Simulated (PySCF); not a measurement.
Gas-phase reaction: 2 CHF₂ + 2 C₄H₈ (trans-2-butene) ⇌ 4 CH₃F + 3 C₂H₂ (acetylene)

Method: PySCF energies plus ideal-gas RRHO corrections (1 bar). † marks an energy on the PBE0/def2-TZVP geometry and frequencies; other levels use their own. MP2 freezes the core. 6-31G* has spherical d functions here. Open shells (unrestricted): CHF₂ (multiplicity 2); the rest are closed-shell singlets. B3LYP is the form with VWN-RPA correlation. CHF₂: computed as isolated molecules; such fragments, hydroxides, amides, oligomers or adducts are transient or little studied in the gas. MP2 isn't extrapolated to the basis-set limit; its ΔH°(298 K) is 319.4 kJ in def2-SVP and 252.8 kJ in def2-TZVPP. The harmonic model lacks anharmonicity and excited electronic states, which grow with temperature; levels with a mode under 35 cm⁻¹ are left out. Internal rotation in C₄H₈ (trans-2-butene) is treated as a harmonic vibration of one conformer, which makes the entropy rough.

| level | ΔE electronic, kJ | ΔH°(298 K), kJ | ΔS°(298 K), J/K | ΔG°(1600 K), kJ |
|---|---|---|---|---|
| B3LYP/6-31G* | 403 | 373 | 399 | -263 |
| B3LYP/def2-TZVP† | 292 | 265 | 395 | -361 |
| HF/6-31G* | 409 | 383 | 393 | -239 |
| MP2/def2-SVP† | 346 | 319 | 395 | -306 |
| PBE/def2-TZVP† | 370 | 343 | 395 | -282 |
| PBE0/def2-QZVP† | 391 | 364 | 395 | -261 |
| PBE0/def2-SVP† | 480 | 454 | 395 | -172 |
ΔH° is lowest at B3LYP/def2-TZVP† and highest at PBE0/def2-SVP†. No reference value is set beside these.
